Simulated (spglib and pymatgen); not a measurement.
# ZrBRh3: a form to analyse

```cif
data_BRh3Zr
_chemical_formula_sum 'Zr1 B1 Rh3'
_space_group_name_H-M_alt 'Pm-3m'
_space_group_IT_number 221
_space_group_name_Hall '-P 4 2 3'
_cell_length_a 4.11326
_cell_length_b 4.11326
_cell_length_c 4.11326
_cell_angle_alpha 90.000
_cell_angle_beta 90.000
_cell_angle_gamma 90.000
loop_
_atom_site_label
_atom_site_type_symbol
_atom_site_symmetry_multiplicity
_atom_site_Wyckoff_symbol
_atom_site_fract_x
_atom_site_fract_y
_atom_site_fract_z
_atom_site_occupancy
Zr1 Zr 1 a 0.00000 0.00000 0.00000 1
B1 B 1 b 0.50000 0.50000 0.50000 1
Rh1 Rh 3 c 0.00000 0.50000 0.50000 1
```

Compute the powder pattern for Mo Kα radiation (λ = 0.71073 Å).

Simulated powder pattern, Mo Kα, λ = 0.71073 Å (kinematic, ideal powder, no thermal factors, no anomalous dispersion; the 30 strongest lines at most, above 1 %, up to 2θ = 45°):

| 2θ (°) | I/Imax (%) | hkl |
|---|---|---|
| 9.91 | 1.1 | (100) |
| 17.21 | 100 | (111) |
| 19.90 | 54 | (200) |
| 28.29 | 38 | (220) |
| 33.30 | 42 | (311) |
| 34.83 | 13 | (222) |
| 40.43 | 5.9 | (400) |
| 44.24 | 16 | (331) |

Structure: Materials Project mp-1068661, relaxed with DFT. (spglib and pymatgen; tolerance 0.01 Å.)
